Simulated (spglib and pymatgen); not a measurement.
## SiO2: a form to analyse

The cell below is in an arbitrary setting: basis, origin, orientation and order of atoms are not standard.

```xyz
36
Lattice="2.3843 0.0000 -8.6075 0.0000 -15.1207 0.0000 -7.5934 7.5603 8.6075" Properties=species:S:1:pos:R:3 pbc="T T T"
O     -7.3524    -0.5887     7.9207
O     -0.9828   -10.1359    -3.0762
O     -7.3524     3.0312     7.9207
O     -2.8735     1.2213     2.8655
O      0.4028    -8.8234    -4.8364
O     -1.5342    -8.1550     1.2688
O     -2.5470     3.6724    -1.4761
O     -3.0431     1.2213    -0.7496
O     -2.2461    -3.8305    -1.1559
O     -5.9711    -2.9414     5.4090
O     -1.5342    -4.5231     1.2688
O     -2.9893    -0.6990     1.0605
O     -1.6836    -6.3390    -0.6403
O     -2.5470    -1.2298    -1.4761
O     -0.9828    -2.5422    -3.0762
O     -2.9893     3.1416     1.0605
O      0.1231   -11.4362    -5.0904
O      0.1231    -1.2419    -5.0904
O     -2.2461    -8.8476    -1.1559
O      0.9441    -6.3390    -5.4252
O     -4.7618     3.0645     3.0179
O     -4.7618    -0.6219     3.0179
O     -5.9711     5.3840     5.4090
O      0.4028    -3.8547    -4.8364
Si     0.2884    -2.4561    -4.0437
Si    -1.3049    -4.8058    -0.3038
Si     0.2884   -10.2220    -4.0437
Si     1.2582    -7.8753    -5.8031
Si    -2.3412   -10.0421    -2.2344
Si    -3.2211     2.7757     2.6159
Si    -3.3891    -0.3256    -0.4596
Si    -3.2211    -0.3331     2.6159
Si    -2.3412    -2.6360    -2.2344
Si     1.2582    -4.8028    -5.8031
Si    -1.3049    -7.8723    -0.3038
Si    -3.3891     2.7681    -0.4596
```

Question: What is the symmetry of this crystal? Give space group, standard cell and sites.

Answer: Monoclinic, point group m, Pearson symbol mS72; the primitive cell holds 36 atoms. Sites, in one of the equivalent choices of origin:

Space group Cm (No. 8); a = 10.4181 Å, b = 15.1207 Å, c = 8.9316 Å, α = γ = 90.00°, β = 105.48°

```csv
atom,site,symmetry,x,y,z
Si,4b,1,0.4001,0.3984,0.6919
Si,4b,1,0.1940,0.1028,0.6700
Si,4b,1,0.3538,0.2432,0.8963
Si,4b,1,0.3003,0.3986,0.3308
Si,4b,1,0.1495,0.2551,0.1065
Si,4b,1,0.0961,0.1023,0.3127
O,4b,1,0.1499,0.1621,0.1946
O,2a,m,0.2550,0.5000,0.2917
O,4b,1,0.2575,0.2489,0.0087
O,2a,m,0.2340,0.0000,0.6990
O,4b,1,0.0568,0.1219,0.7167
O,4b,1,0.0043,0.2753,0.9945
O,2a,m,0.3800,0.5000,0.7358
O,4b,1,0.4385,0.3803,0.2863
O,4b,1,0.3201,0.3799,0.5135
O,4b,1,0.3437,0.3357,0.8042
O,4b,1,0.1749,0.1270,0.4893
O,4b,1,0.1873,0.3341,0.2318
O,2a,m,0.1216,0.0000,0.2790
O,4b,1,0.3101,0.1629,0.7747
```

Structure: Materials Project mp-557881, relaxed with DFT. Analysis: spglib and pymatgen, 0.01 Å.
